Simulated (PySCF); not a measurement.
Gas-phase reaction: S₈ = 4 S₂

Method: PySCF energies plus ideal-gas RRHO corrections (1 bar). The comparison is the NASA 1993 polynomial table, which mixes measured and estimated data. S°(298 K) at PBE0/def2-TZVP differs from the NASA 1993 table for S₈ (-8 J/mol/K); whether the harmonic model or the table's entry is off was not settled. † marks an energy on the PBE0/def2-TZVP geometry and frequencies; other levels use their own. MP2 freezes the core. 6-31G* has spherical d functions here. Open shells (unrestricted): S₂ (multiplicity 3); the rest are closed-shell singlets. MP2 isn't extrapolated to the basis-set limit; its ΔH°(298 K) is 214.1 kJ in def2-SVP and 399.7 kJ in def2-TZVPP. The harmonic model lacks anharmonicity and excited electronic states, which grow with temperature; levels with a mode under 35 cm⁻¹ are left out. Soft modes under 120 cm⁻¹ make the harmonic entropy rough for S₈. The table's entry may be an old estimate for S₈, S₂ (not checked at source).

ΔH° and ΔS° at 298 K: table 413 kJ, 483 J/K; BLYP/def2-TZVP† 291 kJ, 489 J/K; HF/6-31G* 12 kJ, 497 J/K; M06-2X/def2-TZVP† 398 kJ, 489 J/K; MP2/def2-TZVPP† 400 kJ, 489 J/K.

### Question
With the heat capacities included, give log10 K at 500, 600, 800, 1000, 2500 K for each.

### Answer
```
T (K)  table  BLYP/def2-TZVP†  HF/6-31G*  M06-2X/def2-TZVP†  MP2/def2-TZVPP†
-----  -----  ---------------  ---------  -----------------  ---------------
500    -18.1             -5.0       24.6              -16.2            -16.4
600    -11.1             -0.1       24.7               -9.4             -9.6
800     -2.3              6.0       24.7               -1.0             -1.1
1000     2.8              9.5       24.6                3.9              3.9
2500    14.6             17.4       23.7               15.2             15.1
```
Ten kJ in ΔG° is worth 1.04 decades in K at 500 K and 0.21 at 2500 K. Holding ΔH° and ΔS° at their 298 K values would give 16.6 (table), 19.5 (BLYP/def2-TZVP†), 25.7 (HF/6-31G*) at 2500 K.
